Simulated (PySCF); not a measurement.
Gas-phase reaction: W2O6 + 2 H2O2 = 2 WO2(OH)2 + 2 O

Computed with PySCF and rigid-rotor harmonic-oscillator thermochemistry at 1 bar. S°(298 K) at PBE0/def2-TZVP differs from the NASA 1993 table for H2O2 (-8 J/mol/K); whether the harmonic model or the table's entry is off was not settled. † marks an energy on the PBE0/def2-TZVP geometry and frequencies. CCSD(T) freezes the core. Open shells (unrestricted): O (multiplicity 3, electronic degeneracy 9); the rest are closed-shell singlets. Spin-orbit splitting is ignored; it lowers the true energy and changes the entropy of O. B3LYP is the form with VWN-RPA correlation. W: scalar-relativistic def2 core potential, no spin-orbit coupling. No R ln 2 is added for the mirror-image form of H2O2, WO2(OH)2. W2O6: computed as isolated molecules; such fragments, hydroxides, amides, oligomers or adducts are transient or little studied in the gas. CCSD(T) isn't extrapolated to the basis-set limit. The harmonic model lacks anharmonicity and excited electronic states, which grow with temperature; levels with a mode under 35 cm⁻¹ are left out. Internal rotation in H2O2 is treated as a harmonic vibration of one conformer, which makes the entropy rough. Soft modes under 120 cm⁻¹ make the harmonic entropy rough for W2O6. Warning, large T1 diagnostic: W2O6, WO2(OH)2 (CCSD(T)/def2-SVP†).

ΔH° and ΔS° at 298 K: B3LYP/def2-TZVP† 101 kJ, 148 J/K; BLYP/def2-TZVP† 162 kJ, 148 J/K; CCSD(T)/def2-SVP† 53 kJ, 148 J/K.

Question: With the heat capacities included, give log10 K (1 bar) at 500, 600, 1000, 1200, 1400 K from B3LYP/def2-TZVP†, BLYP/def2-TZVP†, CCSD(T)/def2-SVP†.

Answer: 
```json
[
 {"T (K)": "500", "B3LYP/def2-TZVP†": "-2.7", "BLYP/def2-TZVP†": "-9.0", "CCSD(T)/def2-SVP†": "2.4"},
 {"T (K)": "600", "B3LYP/def2-TZVP†": "-0.8", "BLYP/def2-TZVP†": "-6.0", "CCSD(T)/def2-SVP†": "3.5"},
 {"T (K)": "1000", "B3LYP/def2-TZVP†": "3.2", "BLYP/def2-TZVP†": "0.1", "CCSD(T)/def2-SVP†": "5.8"},
 {"T (K)": "1200", "B3LYP/def2-TZVP†": "4.3", "BLYP/def2-TZVP†": "1.6", "CCSD(T)/def2-SVP†": "6.4"},
 {"T (K)": "1400", "B3LYP/def2-TZVP†": "5.0", "BLYP/def2-TZVP†": "2.8", "CCSD(T)/def2-SVP†": "6.9"}
]
```
